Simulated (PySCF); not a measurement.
Gas-phase reaction: 2 SnH₄ + 2 F → 2 SnH₃F + H₂

Energies from PySCF, thermal terms from the rigid-rotor harmonic-oscillator model, ideal gas at 1 bar. † marks an energy on the PBE0/def2-TZVP geometry and frequencies; other levels use their own. MP2 and CCSD(T) freeze the core. Open shells (unrestricted): F (multiplicity 2, electronic degeneracy 6); the rest are closed-shell singlets. Spin-orbit splitting is ignored; it lowers the true energy and changes the entropy of F. Sn: scalar-relativistic def2 core potential, no spin-orbit coupling. SnH₃F: computed as isolated molecules; such fragments, hydroxides, amides, oligomers or adducts are transient or little studied in the gas. MP2 isn't extrapolated to the basis-set limit; its ΔH°(298 K) is -755.0 kJ in def2-SVP and -809.7 kJ in def2-TZVPP. CCSD(T) isn't extrapolated to the basis-set limit; its ΔH°(298 K) is -692.4 kJ in def2-SVP and -746.2 kJ in def2-TZVPP. The harmonic model lacks anharmonicity and excited electronic states, which grow with temperature; levels with a mode under 35 cm⁻¹ are left out.

| level | ΔE electronic, kJ | ΔH°(298 K), kJ | ΔS°(298 K), J/K | ΔG°(2000 K), kJ |
|---|---|---|---|---|
| CCSD(T)/def2-SVP† | -696 | -692 | -118 | -457 |
| HF/def2-TZVP† | -515 | -512 | -118 | -276 |
| MP2/def2-SVP† | -759 | -755 | -118 | -519 |
| MP2/def2-TZVPP† | -814 | -810 | -118 | -574 |
| PBE/def2-TZVP† | -811 | -807 | -118 | -571 |
| PBE0/def2-QZVP† | -763 | -759 | -118 | -523 |
| PBE0/def2-TZVP | -754 | -750 | -118 | -514 |
| LDA/def2-TZVP† | -914 | -910 | -118 | -674 |
| ωB97X-V/def2-TZVP† | -777 | -774 | -118 | -538 |
ΔH° is lowest at LDA/def2-TZVP† and highest at HF/def2-TZVP†. No reference value is set beside these.
